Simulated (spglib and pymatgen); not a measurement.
## CsI3: one structure

The cell below is in an arbitrary setting: basis, origin, orientation and order of atoms are not standard.

```xyz
16
Lattice="-11.1171 0.0000 0.0000 11.1171 7.0124 0.0000 0.0000 0.0000 -10.3327" Properties=species:S:1:pos:R:3 pbc="T T T"
Cs     6.9301     5.9080    -9.1015
Cs    -2.5671     2.4018    -3.9351
Cs     1.3716     5.9080    -4.5927
Cs     2.9914     2.4018    -9.7590
I      6.3747     5.9080    -3.7116
I      1.2436     2.4018    -2.8598
I      0.1500     2.4018    -6.9653
I     -4.3150     2.4018    -0.5017
I     -2.0117     2.4018    -8.8780
I      3.1194     5.9080    -8.0261
I     -5.4086     2.4018    -6.7289
I      3.5468     2.4018    -4.8162
I     -1.3455     5.9080    -1.5625
I      0.8162     5.9080    -9.9825
I      8.6780     5.9080    -5.6680
I      4.2130     5.9080    -1.7989
```

Question: Reduce this cell to its standard setting and name the space group.

Answer: Orthorhombic, point group mmm, Pearson symbol oP16; the primitive cell holds 16 atoms. Sites, in one of the equivalent choices of origin:

Space group Pnma (No. 62); a = 11.117 Å, b = 7.012 Å, c = 10.333 Å, α = β = γ = 90.00°

```csv
atom,site,symmetry,x,y,z
Cs,4c,.m.,0.3229,0.2500,0.0318
I,4c,.m.,0.1656,0.2500,0.3641
I,4c,.m.,0.1272,0.7500,0.0534
I,4c,.m.,0.0673,0.2500,0.7614
```

Coordinates from mp-22876 of the Materials Project (computed, not measured). By spglib and pymatgen, symprec 0.01 Å.
